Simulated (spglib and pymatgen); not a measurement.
# Sr(AlTe2)2 in I422

Space group I422 (No. 97); a = 8.4063 Å, b = 8.4063 Å, c = 6.7186 Å, α = 90.00°, β = 90.00°, γ = 90.00°

| atom | site | symmetry | x | y | z |
|---|---|---|---|---|---|
| Sr | 2a | 422 | 0.0000 | 0.0000 | 0.0000 |
| Al | 4c | 222. | 0.0000 | 0.5000 | 0.0000 |
| Te | 8j | ..2 | 0.3295 | 0.1705 | 0.2500 |

Task: What layers does a cut along (110) meet, and what is the surface unit cell?

Result: Surface mesh 6.719 Å × 6.828 Å, angle 119.5°, area 39.94 Å². The stacking repeats (up to a lateral shift) every 5.944 Å. Layers (atoms within 0.1 Å grouped), per mesh:

```
layer  height (Å)    atoms  gap to next (Å)
-----  ----------  -------  ---------------
1            0.00       Te             0.94
2            0.94       Sr             0.94
3            1.89       Te             2.03
4            3.92  Al2 Te2             2.03
```

Structure: Materials Project mp-37091, relaxed with DFT. Analysis: spglib and pymatgen, 0.01 Å.
